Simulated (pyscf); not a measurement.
One four-centre exchange on the singlet surface with elements of a group swapped. ωB97M-D3(BJ)/def2-TZVP, kcal/mol, from the separated reactants. Single points on ωB97X-D3(BJ)/def2-SVP structures (PySCF, gas phase).

```tsv
step	barrier	reaction energy	imaginary mode (i cm⁻¹)
`[ClH]` + `[OH][GeH]([Cl])[Cl]` → `[Cl][GeH]([Cl])[Cl]` + `[OH2]`	…	…	520
`[OH][SiH]([F])[F]` + `[FH]` → `[F][SiH]([F])[F]` + `[OH2]`	13.9	-8.3	824
```

Problem. Some entries are withheld; supply them.

Solution. 
- `[ClH]` + `[OH][GeH]([Cl])[Cl]` → `[Cl][GeH]([Cl])[Cl]` + `[OH2]`, barrier: 12.3
- `[ClH]` + `[OH][GeH]([Cl])[Cl]` → `[Cl][GeH]([Cl])[Cl]` + `[OH2]`, reaction energy: -6.2

Row 1: On the reactant side the descent ends in a complex, 5.0 kcal/mol under the separated species and 15.9 kcal/mol under the saddle at ωB97X-D3(BJ)/def2-TZVP. Row 2: On the reactant side the descent ends in a complex, 5.2 kcal/mol under the separated species and 19.4 kcal/mol under the saddle at ωB97X-D3(BJ)/def2-TZVP. Each row is the saddle that its search found. Elements up to Kr have no core potential and no relativistic terms here.
